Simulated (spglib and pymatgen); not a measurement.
Space group I4/mmm (No. 139); a = 7.456 Å, b = 7.456 Å, c = 11.432 Å, α = 90.00°, β = 90.00°, γ = 90.00°

```
atom  site  symmetry       x       y       z
----  ----  --------  ------  ------  ------
Cs      4d      -4m2  0.0000  0.5000  0.2500
Ag      2b     4/mmm  0.0000  0.0000  0.5000
Au      2a     4/mmm  0.0000  0.0000  0.0000
Cl      4e       4mm  0.0000  0.0000  0.2899
Cl      8h      m.2m  0.2239  0.2239  0.0000
```

Problem. Compute the powder pattern for Fe Kα radiation (λ = 1.93735 Å).

Solution. Simulated powder pattern, Fe Kα, λ = 1.93735 Å (kinematic, ideal powder, no thermal factors, no anomalous dispersion; the 30 strongest lines at most, above 1 %, up to 2θ = 90°):

| 2θ (°) | d (Å) | I/Imax (%) | hkl |
|---|---|---|---|
| 17.85 | 6.245 | 8.9 | (101) |
| 19.51 | 5.716 | 4.5 | (002) |
| 21.18 | 5.272 | 6.8 | (110) |
| 28.95 | 3.875 | 100 | (112) |
| 30.12 | 3.728 | 44 | (200) |
| 33.17 | 3.393 | 7.0 | (103) |
| 36.15 | 3.122 | 5.3 | (202) |
| 39.62 | 2.858 | 25 | (004) |
| 43.12 | 2.636 | 41 | (220) |
| 45.35 | 2.513 | 1.1 | (114) |
| 45.42 | 2.509 | 3.0 | (213) |
| 47.74 | 2.394 | 1.4 | (222) |
| 48.52 | 2.358 | 1.2 | (310) |
| 50.56 | 2.268 | 20 | (204) |
| 52.78 | 2.180 | 39 | (312) |
| 56.86 | 2.035 | 2.2 | (321) |
| 59.99 | 1.938 | 28 | (224) |
| 62.63 | 1.864 | 13 | (400) |
| 64.41 | 1.817 | 3.3 | (323) |
| 65.45 | 1.792 | 14 | (116) |
| 70.44 | 1.680 | 10 | (332) |
| 71.05 | 1.667 | 9.6 | (420) |
| 72.73 | 1.634 | 1.5 | (413) |
| 76.70 | 1.561 | 14 | (404) |
| 81.64 | 1.482 | 15 | (316) |
| 84.55 | 1.440 | 11 | (424) |
| 85.35 | 1.429 | 2.4 | (008) |
| 86.29 | 1.417 | 12 | (512) |
| 88.47 | 1.389 | 1.4 | (503)+(433) |

Structure: Materials Project mp-567776, relaxed with DFT. (spglib and pymatgen; tolerance 0.01 Å.)
